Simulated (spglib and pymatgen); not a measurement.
```
NdCuO2
1.0
    1.87152     1.08052     5.67259
   -1.87152     1.08052     5.67259
    0.00000    -2.16105     5.67259
Nd Cu O
1 1 2
Cartesian
  0.00000   0.00000   8.50889
  1.87152   1.08052   5.67259
  0.00000   0.00000  15.21604
  0.00000   0.00000   1.80174
```

Task: Give the reciprocal lattice vectors (with 2π) and the volume of the Brillouin zone.

Result: rows in 1/Å:
```
 1.6786   0.9692   0.3692
-1.6786   0.9692   0.3692
 0.0000  -1.9383   0.3692
```

Zone volume 3.604 Å⁻³.

Task: Reduce the Γ-centred 7×7×7 Monkhorst–Pack mesh by symmetry and time reversal: how many points are left?

Result: 44 of 343.

The structure is the DFT-relaxed one (GGA, GGA+U or r2SCAN) of Materials Project entry mp-4886. Analysis: spglib and pymatgen, 0.01 Å.
